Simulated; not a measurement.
# Nb2NO2 MXene monolayer in a perpendicular field

What dipole does a perpendicular field induce in the Nb2NO2 MXene monolayer? A positive field points along +c.

Calculated with an electronic-structure code; plane-wave DFT, PBE-D3(BJ), built-in PAW.

## 1. Set-up

The cell holds 5 atoms: 2 O, 2 Nb and 1 N. Cell: a = 3.079 Å, b = 3.079 Å, c = 40.598 Å, α = 90.0°, β = 90.0°, γ = 120.0°. Vacuum lies along c.

Structure file:

```cif
data_structure
_symmetry_space_group_name_H-M 'P 1'
_symmetry_Int_Tables_number 1
_cell_length_a 3.0791
_cell_length_b 3.0791
_cell_length_c 40.5982
_cell_angle_alpha 90.000
_cell_angle_beta 90.000
_cell_angle_gamma 120.000
_cell_volume 333.33
loop_
_atom_site_label
_atom_site_type_symbol
_atom_site_fract_x
_atom_site_fract_y
_atom_site_fract_z
_atom_site_occupancy
O1 O 0.33333 0.66667 0.44091 1
Nb2 Nb 0.66667 0.33333 0.47007 1
N3 N 0.00000 0.00000 0.50000 1
Nb4 Nb 0.33333 0.66667 0.52993 1
O5 O 0.66667 0.33333 0.55909 1
```

## 2. Relaxing the slab

The starting cell is a guess, so the in-plane lattice and the atoms are relaxed first, with the slab cut off from its images along the normal.

The input, input.yaml:

```yaml
crystal:
  lattice:
    - [3.079076, 0.0, 0.0]
    - [-1.539538, 2.6665580362, 0.0]
    - [0.0, 0.0, 40.5981836167]
  atoms:
    - { symbol: O, position: [0.3333333333, 0.6666666667, 0.440906425] }
    - { symbol: Nb, position: [0.6666666667, 0.3333333333, 0.4700744898], spin: 1.0 }
    - { symbol: "N", position: [0.0, 0.0, 0.5] }
    - { symbol: Nb, position: [0.3333333333, 0.6666666667, 0.5299255102], spin: 1.0 }
    - { symbol: O, position: [0.6666666667, 0.3333333333, 0.559093575] }
  periodic: [true, true, false]
magnetization:
  spin_polarized: true
kpoints:
  mp_grid: { grid: [12, 12, 1] }
hamiltonian:
  xc: pbe
  dispersion: d3bj
scf:
  occupations: { method: fermi_dirac, width: 0.05 }
  convergence: { dr2_threshold: 1.0e-09 }
relax:
  f_tol: 0.004
  max_steps: 90
  cell: {}
output:
  write_potential: true
  write_density: true
  volumetric_format: npy
```

Command:

```console
dft run input.yaml --threads 2 --pin off --max-ram 3072MiB --backend cpu --events-out ev --progress --plain --runs-dir out
```

Numbers of over 12 decimals in the logs are rounded to 6 here.

Log:

```text
Warning: relax.cell: scf.convergence.dr2_threshold = 1e-9 eV is looser than the 2.28324849887e-10 eV advised for a relaxation that steers and ends on the stress (1e-10 eV for each atom of the cell: 5, times the square of relax.cell.stress_2d_tol = 0.05 N/m over 14.8 Å (the atoms' height at the walk's start and 5 Å past either face), 3.379e-2 GPa, over a crystal's default 0.05). What an SCF threshold leaves in a stress goes as its square root, and in the free energy as the threshold itself, and one threshold admits the most on a small cell: [figures from the program's tests cut] Set scf.convergence.dr2_threshold to 2.28324849887e-10 eV or tighter. [rest of the remark cut]
Engine: dft, x86_64-unknown-linux-gnu
Pseudopotentials: kind: paw
Pseudopotential: O, paw, valence charge 6, recommended cutoff 420 eV (normal), O.paw
Pseudopotential: Nb, paw, valence charge 13, recommended cutoff 420 eV (normal), Nb.paw
Pseudopotential: N, paw, valence charge 5, recommended cutoff 420 eV (normal), N.paw
Functional definition: PBE
  parameter kappa = 0.804
  parameter beta = 0.066725
  exchange = pbe_x(kappa = kappa, mu = beta*pi^2/3)
  correlation = pbe_c(beta = beta)
Crystal: 5 atoms, lattice volume = 333.333 Å³
Basis set: ecut = 420 eV, 6483 PW (Γ), exchange–correlation on 48×48×576 points (8 copies of the dense FFT grid, shifted against one another)
Bands: 28, of which v1, the nominal top of the filled ones, is band 22 counted from 1 (21 counted from 0)
Symmetry: 12 space group operations
Space group: P-3m1 (ITA 164), of the structure as read, at distance tolerance 6.9e-5 Å
Magnetic group: BNS 164.85 (UNI 1315), of the structure as read, at distance tolerance 6.9e-5 Å
k-points: 19 of 144
Non-local potential: O, projectors of the file, l = 0: 2, l = 1: 2, l = 2: 1
Non-local potential: Nb, projectors of the file, l = 0: 3, l = 1: 2, l = 2: 2, l = 3: 1
Non-local potential: N, projectors of the file, l = 0: 2, l = 1: 2, l = 2: 1
PAW form: soft (Blöchl's): semilocal exchange-correlation on the pseudo side does not see the compensation charge
PAW one-centre angular grid: O, 110 points (default); XC on 64 Gauss nodes
PAW one-centre angular grid: Nb, 590 points (default); XC on 64 Gauss nodes
PAW one-centre angular grid: N, 110 points (default); XC on 64 Gauss nodes
Initial density: superposition of atomic densities (neutral atoms: chi_scale 0, normalization atom)
Starting moments: Σ|m| = 2 μB on 2 of 5 sites
Initial wavefunctions: pseudopotential atomic-orbital guess
Functional: x = pbe(κ = 0.804, μ = 0.219515), c = pbe(β = 0.066725)
SCF iter   1: F=—  HF=-10633.868629 eV  |F-HF|=—  |Δ(HF+E_count)|=         —  Δρ=4.40e-2 (↑4.40e-2 ↓4.02e-2)  dr2=2.88e1  dr2_m=1.78e-1  M=0.570 μB ∫|m|=0.724 μB  β_m=0.30  ethr=3.10e-3  ⟨swp⟩=14.5  Hψ=8432  notcnv=0
Mixer restart at iter 1: flushing history
preconditioner: auto → LDOS  [metal: Δε(μ)=0.028 eV  Ē_g=11.625 eV  σ=0.050 eV  W_gap=0.14  n_scr=24 (ndim 8)  ℏωp=10.6 eV  f_vac=0.800  D(μ)=1.59/eV (n_scr^D=12)]
spin=Collinear: LDOS preconditioning applied to the charge; magnetization (m = ρ↑ − ρ↓) channel mixes plain (no charge-response kernel on spin).
SCF iter   2: F=—  HF=-10629.466410 eV  |F-HF|=—  |Δ(HF+E_count)|=    4.40e0  Δρ=2.20e-2 (↑2.20e-2 ↓1.86e-2)  dr2=6.94e0  dr2_m=1.01e-1  M=0.446 μB ∫|m|=0.627 μB  β_m=0.44  ethr=3.10e-3  ⟨swp⟩=4.9  Hψ=3636  notcnv=0  defer=30
SCF iter   3: F=—  HF=-10628.643109 eV  |F-HF|=—  |Δ(HF+E_count)|=   8.23e-1  Δρ=6.77e-3 (↑6.77e-3 ↓6.53e-3)  dr2=1.96e-1  dr2_m=2.68e-2  M=0.248 μB ∫|m|=0.407 μB  β_m=0.59  ethr=3.10e-3  ⟨swp⟩=4.9  Hψ=3433  notcnv=0  defer=29
SCF iter   4: F=—  HF=-10628.762857 eV  |F-HF|=—  |Δ(HF+E_count)|=         —  Δρ=3.14e-3 (↑3.14e-3 ↓1.81e-3)  dr2=3.57e-2  dr2_m=1.34e-2  M=0.055 μB ∫|m|=0.119 μB  β_m=0.59  ethr=4.56e-4  ⟨swp⟩=4.1  Hψ=2735  notcnv=0  defer=24
SCF iter   5: F=—  HF=-10628.763853 eV  |F-HF|=—  |Δ(HF+E_count)|=   9.97e-4  Δρ=1.06e-3 (↑1.06e-3 ↓8.13e-4)  dr2=1.08e-3  dr2_m=2.52e-3  M=0.024 μB ∫|m|=0.062 μB  β_m=0.76  ethr=8.29e-5  ⟨swp⟩=3.6  Hψ=2574  notcnv=0  defer=24
SCF iter   6: F=—  HF=-10628.764792 eV  |F-HF|=—  |Δ(HF+E_count)|=   9.39e-4  Δρ=2.67e-4 (↑2.35e-4 ↓2.67e-4)  dr2=1.19e-4  dr2_m=1.64e-4  M=0.005 μB ∫|m|=0.017 μB  β_m=0.84  ethr=2.52e-6  ⟨swp⟩=3.7  Hψ=2604  notcnv=0  defer=24
SCF iter   7: F=—  HF=-10628.764862 eV  |F-HF|=—  |Δ(HF+E_count)|=   6.94e-5  Δρ=7.03e-5 (↑2.89e-5 ↓7.03e-5)  dr2=4.19e-5  dr2_m=4.74e-6  M=0.000 μB ∫|m|=0.003 μB  β_m=0.84  ethr=2.76e-7  ⟨swp⟩=3.5  Hψ=2468  notcnv=0  defer=24
SCF iter   8: F=—  HF=-10628.764848 eV  |F-HF|=—  |Δ(HF+E_count)|=   1.43e-5  Δρ=1.57e-5 (↑1.08e-5 ↓1.57e-5)  dr2=1.06e-6  dr2_m=2.19e-7  M=-0.000 μB ∫|m|=0.001 μB  β_m=0.84  ethr=9.75e-8  ⟨swp⟩=3.5  Hψ=2252  notcnv=0  defer=24
SCF iter   9: F=—  HF=-10628.764849 eV  |F-HF|=—  |Δ(HF+E_count)|=   1.21e-6  Δρ=5.99e-6 (↑4.74e-6 ↓5.99e-6)  dr2=4.74e-7  dr2_m=1.40e-8  M=-0.000 μB ∫|m|=0.000 μB  β_m=0.81  ethr=2.47e-9  ⟨swp⟩=3.7  Hψ=2633  notcnv=0  defer=24
SCF iter  10: F=—  HF=-10628.764849 eV  |F-HF|=—  |Δ(HF+E_count)|=   2.52e-7  Δρ=1.48e-6 (↑1.48e-6 ↓1.05e-6)  dr2=9.53e-9  dr2_m=2.65e-9  M=-0.000 μB ∫|m|=0.000 μB  β_m=0.83  ethr=1.10e-9  ⟨swp⟩=3.6  Hψ=2168  notcnv=0  defer=24
SCF iter  11: F=—  HF=-10628.764849 eV  |F-HF|=—  |Δ(HF+E_count)|=   8.35e-8  Δρ=2.79e-7 (↑2.46e-7 ↓2.79e-7)  dr2=2.84e-10  dr2_m=1.17e-10  M=-0.000 μB ∫|m|=0.000 μB  β_m=0.87  ethr=2.22e-11  ⟨swp⟩=3.8  Hψ=2633  notcnv=0  defer=24
SCF iter  12: F=-10628.764849 eV  HF=-10628.764849 eV  |F-HF|=1.16e-10  |Δ(HF+E_count)|=   1.39e-9  Δρ=5.90e-8 (↑5.25e-8 ↓5.90e-8)  dr2=2.51e-11  dr2_m=4.02e-12  M=-0.000 μB ∫|m|=0.000 μB  ethr=1.00e-12  ⟨swp⟩=8.7  Hψ=8956  notcnv=0
WARN: the starting moments were not kept: the SCF closed with an absolute magnetisation of 2.1e-6 μB, where they sum to 2 μB in size (2 sites). That is at most 0.1 of that sum. Measured as dr2_m measures the in/out step, that magnetisation stands 6.9e-13 eV from none, at or under the dr2_threshold of 1.0e-9 eV: it is no larger than a step whose dr2_m would equal this threshold. The system may hold no moment; this SCF [...]
SCF 1 converged in 12 iterations: F = -10628.764849 eV  dr2 = 2.51e-11
  greatest PAW one-centre occupation: 0.998 electrons in one spin orbital (limit 2), on the Nb atom at site 3 (counted from 0), in its partial waves of l = 0
[...]
relax step   4: F+E_penalty+E_count = -10628.91006667 eV  Δ(F+E_penalty+E_count) = -1.663e-3 eV  max|allowed force component| = 4.916e-2 eV/Å  Δτ_max = 0.0048 Å  P = -0.304 N/m  Ω = 340.732 Å³  energy of the carried Pulay correction = -4.557e-3 eV  fix = [c, alpha, beta]  reactions: c -0.000 N/m  (7 SCF iters, accepted)
[...]
relax step   5: F+E_penalty+E_count = -10628.91051177 eV  Δ(F+E_penalty+E_count) = -4.451e-4 eV  max|allowed force component| = 2.497e-3 eV/Å  Δτ_max = 0.0013 Å  P = -0.004 N/m  Ω = 340.288 Å³  energy of the carried Pulay correction = -4.286e-3 eV  fix = [c, alpha, beta]  reactions: c -0.000 N/m  (7 SCF iters, accepted)
[...]
relax step   6: F+E_penalty+E_count = -10628.91534045 eV  Δ(F+E_penalty+E_count) = -4.829e-3 eV  max|allowed force component| = 2.560e-3 eV/Å  Δτ_max = 0.0000 Å  P = +0.108 N/m  Ω = 340.288 Å³  fix = [c, alpha, beta]  reactions: c +0.000 N/m  stress off target by 1.08e-1 N/m on what of the cell is left free  SCF on the basis re-selected at this cell (its energy is not comparable with the rows above)  (5 SCF iters)
[...]
relax step   7: F+E_penalty+E_count = -10628.91523901 eV  Δ(F+E_penalty+E_count) = +1.014e-4 eV  max|allowed force component| = 4.532e-4 eV/Å  Δτ_max = 0.0006 Å  P = +0.004 N/m  Ω = 340.483 Å³  energy of the carried Pulay correction = -1.178e-4 eV  fix = [c, alpha, beta]  reactions: c +0.000 N/m  (6 SCF iters, accepted)
iter 1 solved again at ethr=5.77e-8 eV; its pass at ethr=3.10e-3 eV (dr2=2.48e-5 eV) is discarded
SCF iter   1: F=—  HF=-10628.915191 eV  |F-HF|=—  |Δ(HF+E_count)|=         —  Δρ=6.13e-6 (↑6.13e-6 ↓6.13e-6)  dr2=1.36e-8  dr2_m=1.48e-11  M=-0.000 μB ∫|m|=0.000 μB  β_m=0.65  ethr=5.77e-8  ⟨swp⟩=7.7  Hψ=15334  notcnv=0
preconditioner: auto → LDOS  [metal: Δε(μ)=0.029 eV  Ē_g=10.099 eV  σ=0.050 eV  W_gap=0.14  n_scr=22 (ndim 8)  ℏωp=10.5 eV  f_vac=0.815  D(μ)=2.23/eV (n_scr^D=14)]
spin=Collinear: LDOS preconditioning applied to the charge; magnetization (m = ρ↑ − ρ↓) channel mixes plain (no charge-response kernel on spin).
SCF iter   2: F=—  HF=-10628.915322 eV  |F-HF|=—  |Δ(HF+E_count)|=   1.31e-4  Δρ=2.15e-6 (↑2.15e-6 ↓2.15e-6)  dr2=2.31e-9  dr2_m=4.44e-12  M=-0.000 μB ∫|m|=0.000 μB  β_m=0.58  ethr=3.17e-11  ⟨swp⟩=5.5  Hψ=4010  notcnv=0
SCF iter   3: F=—  HF=-10628.915358 eV  |F-HF|=—  |Δ(HF+E_count)|=   3.53e-5  Δρ=7.16e-7 (↑7.16e-7 ↓7.15e-7)  dr2=2.12e-10  dr2_m=1.35e-12  M=-0.000 μB ∫|m|=0.000 μB  β_m=0.67  ethr=5.38e-12  ⟨swp⟩=5.1  Hψ=2856  notcnv=0
SCF iter   4: F=-10628.915368 eV  HF=-10628.915368 eV  |F-HF|=1.96e-7  |Δ(HF+E_count)|=   1.00e-5  Δρ=4.31e-8 (↑4.30e-8 ↓4.31e-8)  dr2=7.04e-12  dr2_m=1.60e-13  M=-0.000 μB ∫|m|=0.000 μB  ethr=1.00e-12  ⟨swp⟩=14.1  Hψ=9790  notcnv=0
the starting moments were not kept: the SCF closed with an absolute magnetisation of 8.5e-7 μB, where they sum to 2 μB in size (2 sites). That is at most 0.1 of that sum. Measured as dr2_m measures the in/out step, that magnetisation stands 7.3e-14 eV from none, at or under the dr2_threshold of 1.0e-9 eV: it is no larger than a step whose dr2_m would equal this threshold.
SCF 8 converged in 4 iterations: F = -10628.915368 eV  dr2 = 7.04e-12
relax step   8: F+E_penalty+E_count = -10628.91536797 eV  Δ(F+E_penalty+E_count) = -1.290e-4 eV  max|allowed force component| = 4.577e-4 eV/Å  Δτ_max = 0.0000 Å  P = +0.005 N/m  Ω = 340.483 Å³  fix = [c, alpha, beta]  reactions: c +0.000 N/m  stress off target by 5.24e-3 N/m on what of the cell is left free  SCF on the basis re-selected at this cell (its energy is not comparable with the rows above)  (4 SCF iters)
basis re-selected at this cell: Δ(F+E_penalty+E_count) = -1.290e-4 eV, ΔP = +0.001 N/m vs the last step (what re-selecting the basis moved, of the pressure what is left beyond the Pulay correction that the steps carried, after the strain that the cell walked since its last selection, with what the two solves' SCF thresholds leave and, on support functions, any second-order correction that the steps lacked; it is no m [...]
WARN: The input density's exchange-correlation potential varies sharply where the density is thin. Do not read a vacuum level from v_tot or v_xc, or from such a field of the output density. On a cell that repeats whose density bears no net charge and no dipole along the vacuum's axis use v_es (v_loc + v_h of the components); under efield.dipole_correction with no amplitude use v_es + v_field, which holds any external [...]
SCF converged after 4 iterations
Magnetization: -0.0000 μB (21.5000 up, 21.5000 down)
Absolute magnetization: 0.0000 μB (∫|ρ↑−ρ↓|, with the PAW one-centre terms)
Spin contamination: 0.0000 ħ² per cell (⟨S²⟩ above its minimum at these occupations)
Per-site moments (μB) at R_I (Å): [(4.3240061823246606e-8, 0.864548), (-1.6492907210506616e-7, 0.864548), (3.5330911253861315e-8, 0.891798), (-1.6492907211701602e-7, 0.864548), (4.3240061829260997e-8, 0.864548)]
Free energy (F): -10628.915368 eV
Harris-Foulkes:  -10628.915368 eV  (|F-HF|=1.96e-7)
Internal energy: -10628.898025 eV  (E = F + TS)
E sigma→0 (E₀):  -10628.906696 eV
Entropy (-TS):   -0.017343 eV (-3.469 meV/atom)
Fermi energy:    -5.638040 eV
--- Per-component energies (eV) ---
  E_band       = -1072.260612
  E_kinetic    = 1273.362996
  E_local      = -167984.978989  (includes V_loc(G=0)·N_el)
  E_nonlocal   = 375.950082
  E_hartree    = 83129.675533
  E_xc         = -560.770010
  E_vxc        = -693.363373  (∫ρ·V_xc dr)
  E_paw        = -6587.984761  (= ΣΔE_a)
  E_vpaw       = -302.587698  (= ΣTr[D̂ρ^β])
  E_aug_tail   = 0.004946  (compensation charges beyond the density's cutoff)
  E_ewald      = 79727.149813
  E_disp       = -1.307634  (pairwise vdW)
  E_smearing   = -0.017343  (= −TS)
  E_closure    = 0.000000  (closes the sum)
  Σ components = -10628.915368   (vs F -10628.915368, Δ=0.00e0)
--- Forces (eV/Å), atoms counted from 1 ---
  atom   1  O      0.00000000     0.00000000    -0.00030903
  atom   2  Nb     0.00000000     0.00000000     0.00045770
  atom   3  N      0.00000000     0.00000000     0.00000000
  atom   4  Nb     0.00000000     0.00000000    -0.00045770
  atom   5  O      0.00000000    -0.00000000     0.00030903
  max |Σ_I F_I| component: 9.25e-18 eV/Å
--- 2D stress c σ (N/m, compression-positive) ---
        0.005236       0.000000      -0.000000
       -0.000000       0.005236      -0.000000
       -0.000000      -0.000000       0.000000
  P = ½ c Tr σ = 0.0052 N/m
--- Band table (eV; the first three rows and the last of 38) ---
  k-point 0 ↑: bands = [... 18 lower, -9.0444, -9.0444, -6.8922, -6.8922, -5.8698, -4.6816, -4.6816, -3.6769, ... 2 higher]
  k-point 1 ↑: bands = [... 18 lower, -9.2856, -9.0670, -6.8132, -6.5919, -5.9277, -4.6135, -4.5157, -3.6650, ... 2 higher]
  k-point 2 ↑: bands = [... 18 lower, -9.6761, -8.9699, -7.0182, -6.0311, -5.6344, -4.3333, -4.2963, -3.6218, ... 2 higher]
  k-point 18 ↓: bands = [... 18 lower, -10.0036, -10.0036, -5.6633, -5.5433, -5.5433, -3.5413, -3.5413, -3.5100, ... 2 higher]
  the weakly bound empty levels are not read free of the cell's end (no_gap_told)
--- Relaxed structure (6 steps of the walk, 6 accepted, 2 SCFs on fresh bases) ---
  F+E_penalty+E_count = -10628.91536797 eV   max|allowed force component| = 4.577e-4 eV/Å   (the final SCF, on the basis selected at the relaxed cell)
  cell:  # Å, volume = 340.4827 Å³
    - [3.111923, 0, 0]
    - [-1.555962, 2.695005, 0]
    - [0, 0, 40.5981836167]
  atoms:
    - { symbol: O, position: [0.333333, 0.666667, 0.443799] }
    - { symbol: Nb, position: [0.666667, 0.333333, 0.470381] }
    - { symbol: N, position: [0, 0, 0.5] }
    - { symbol: Nb, position: [0.333333, 0.666667, 0.529619] }
    - { symbol: O, position: [0.666667, 0.333333, 0.556201] }
```

It took 31 s on 2 threads of AMD EPYC 9R45, shared host; peak memory 0.85 GiB.

The steps of the relaxation:

| step | energy less that of the first step (eV) | largest force component (eV/Å) | volume (Å³) |
| --- | --- | --- | --- |
| 1 | 0.0000 | 1.4230 | 333.33 |
| 2 | -0.0834 | 0.4326 | 348.02 |
| 3 | -0.1436 | 0.1849 | 341.16 |
| 4 | -0.1452 | 0.0492 | 340.73 |
| 5 | -0.1457 | 0.0025 | 340.29 |
| 6* | -0.1505 | 0.0026 | 340.29 |
| 7 | -0.1504 | 0.0005 | 340.48 |
| 8* | -0.1505 | 0.0005 | 340.48 |

Relaxation steps marked * repeat the geometry before them on a plane-wave basis chosen anew for their cell, so energy and pressure can jump there.

Forces are held to the 12 operations that the run works with; a distortion that breaks them can't arise in this run.

| cell as run | before | after | change |
| --- | --- | --- | --- |
| a (Å) | 3.079 | 3.112 | +1.1 % |
| b (Å) | 3.079 | 3.112 | +1.1 % |

The atoms that moved most (Å, along periodic axes as changes of fractional coordinates times the final cell, across vacuum about the mean position):

| atom | dx | dy | dz | length |
| --- | --- | --- | --- | --- |
| O1 | 0.000 | 0.000 | 0.117 | 0.117 |
| O5 | 0.000 | 0.000 | -0.117 | 0.117 |
| Nb2 | 0.000 | 0.000 | 0.012 | 0.012 |
| Nb4 | 0.000 | 0.000 | -0.012 | 0.012 |

The relaxed structure:

```xyz
5
Lattice="3.1119 0.0000 0.0000 -1.5560 2.6950 0.0000 0.0000 0.0000 40.5982" Properties=species:S:1:pos:R:3
O     0.0000    1.7967   18.0174
Nb    1.5560    0.8983   19.0966
N     0.0000    0.0000   20.2991
Nb    0.0000    1.7967   21.5016
O     1.5560    0.8983   22.5808
```

Numbers from this step:

| Property | Result |
| --- | --- |
| energy at zero smearing | -10628.9067 eV |

The lattice constant a goes from 3.079 to 3.112 Å.

(Continued in part 2 of 2.)

[Logs are printed without paths, hosts, clocks, repeated set-up lines and the standing remarks that a program may print on its own settings, such as how far it seeks lower states.]

[Hosts, paths, dates, database ids (printed as entryN), source tags and the programs' standing remarks are cut or masked in the printed files.]

[Maps of the electrostatic potential energy from the program leave out the sawtooth potential of an applied field or a dipole correction, so their vacuum need not be flat; planar profiles and work functions include it.]
